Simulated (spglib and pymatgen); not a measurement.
## Hf3ScSi4 in Pm

Space group Pm (No. 6); a = 5.2609 Å, b = 3.7242 Å, c = 6.9894 Å, α = γ = 90.00°, β = 90.35°

| atom | site | symmetry | x | y | z |
|---|---|---|---|---|---|
| Hf | 1a | m | 0.8790 | 0.0000 | 0.1770 |
| Hf | 1b | m | 0.3741 | 0.5000 | 0.3202 |
| Hf | 1b | m | 0.1234 | 0.5000 | 0.8257 |
| Sc | 1a | m | 0.6246 | 0.0000 | 0.6761 |
| Si | 1a | m | 0.1393 | 0.0000 | 0.5413 |
| Si | 1a | m | 0.3613 | 0.0000 | 0.0425 |
| Si | 1b | m | 0.8602 | 0.5000 | 0.4582 |
| Si | 1b | m | 0.6379 | 0.5000 | 0.9590 |

Question: Do the factor-group analysis of the Γ-point phonons.

Answer: Point group m, 8 atoms in the primitive cell, 24 modes. Γ = 16A' + 8A''. Acoustic: 2A' + A''. IR active: 14A' + 7A''. Raman active: 14A' + 7A''. Silent: none. (Labels as in phonopy's character tables, standard setting.)

The structure is the DFT-relaxed one (GGA, GGA+U or r2SCAN) of Materials Project entry mp-1224346. Analysis: spglib and pymatgen, 0.01 Å.
